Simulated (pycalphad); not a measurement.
CALPHAD calculation (pycalphad, COST 507 light-alloy database (1999)), 1 atm. These are 1990s assessments: newer ones move some temperatures and phases. Phase fractions are per mole of atoms. Diffusion is slow at the low end, where real alloys seldom reach equilibrium.

Task: Give the equilibrium state of Mg-31.14Cu-7.334Zn (wt.%) at 390 K.

Result: hcp, fraction 0.523, with <0.01 Cu, 0.12 Zn wt.%; CUMG2, fraction 0.378, with 56.7 Cu, no Zn wt.%; LAVES_C15, fraction 0.099, with 38.2 Cu, 45.9 Zn wt.%.

Task: Give the equilibrium state of Mg-31.14Cu-7.334Zn (wt.%) at 730 K.

Result: liquid, fraction 0.648, with 29.0 Cu, 11.0 Zn wt.%; CUMG2, fraction 0.182, with 56.7 Cu, no Zn wt.%; hcp, fraction 0.170, with 0.09 Cu, 0.86 Zn wt.%.

Database names, with the compositions (at.%) that they take in these runs: CUMG2: Mg 67 Cu 33; LAVES_C15: Zn 32-36 Mg 33 Cu 30-34. An entry "none" or "no" means that the model of the phase leaves that element out.
